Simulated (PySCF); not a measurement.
Precursor series Ti Br-H. Gas-phase values, no solvent.

The charge on the central atom (meta-Löwdin) from two functionals at the same geometries (TPSS-D3(BJ)/def2-SVP), both in PySCF: PBE-D3(BJ)/def2-TZVP and B3LYP-D3(BJ)/def2-TZVP. B3LYP has the VWN-RPA correlation part, as in Gaussian. 

```json
[
 {"species": "1 of 4 Br replaced by H ([Ti(Br)3(H)])", "PBE-D3(BJ)/def2-TZVP (e)": "0.93", "B3LYP-D3(BJ)/def2-TZVP (e)": "1.05"},
 {"species": "2 of 4 Br replaced by H ([Ti(Br)2(H)2])", "PBE-D3(BJ)/def2-TZVP (e)": "0.93", "B3LYP-D3(BJ)/def2-TZVP (e)": "1.04"},
 {"species": "3 of 4 Br replaced by H ([Ti(Br)(H)3])", "PBE-D3(BJ)/def2-TZVP (e)": "0.92", "B3LYP-D3(BJ)/def2-TZVP (e)": "1.03"},
 {"species": "4 of 4 Br replaced by H ([Ti(H)4])", "PBE-D3(BJ)/def2-TZVP (e)": "0.92", "B3LYP-D3(BJ)/def2-TZVP (e)": "1.02"}
]
```

Over these rows, drawn at random from the members with no instability flagged (it was tested for open shells, ions and some series alone), PBE minus B3LYP-D3(BJ): mean -0.11 e, from -0.12 e to -0.09 e.
